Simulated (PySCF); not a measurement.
**A small calculation by hand: entropy of an ideal gas**

AlF, SMILES [F][Al] (connectivity only; charge and spin as stated), neutral, multiplicity 1.

The structure is a stationary point at PBE0-D3(BJ)/def2-TZVPD.

PySCF with PBE0-D3(BJ)/def2-TZVPD gives the harmonic wavenumbers 781 cm⁻¹ and the rotational temperature 0.7845 K. The molar mass is 45.98 g/mol, the symmetry number 1, the spin multiplicity 1.

Question: Work out the entropy at 298.15 K and 1 atm in the rigid-rotor, harmonic-oscillator model.

Answer: 
Translation (Sackur–Tetrode at 1 atm): S = R[1.5 ln M + 2.5 ln T − 1.16487] = 156.5 J/(mol K).
Rotation: q = T/(σ θ) = 380, S = R[ln q + 1] = 57.7 J/(mol K).
Vibration: with u = 1.4388 ν/T, each mode gives R[u/(e^u − 1) − ln(1 − e^−u)]:
```tsv
ν (cm⁻¹)	modes	u	S (J/(mol K))
781	1	3.77	0.93
```
These are all the modes. Sum 0.9 J/(mol K).
Spin: R ln 1 = 0.0 J/(mol K).
Total 215.1 J/(mol K); the program's own thermochemistry gives 215.1. Translation makes up 73 % and vibration 0 %. Anharmonicity, hindered rotation and orbital degeneracy are left out.
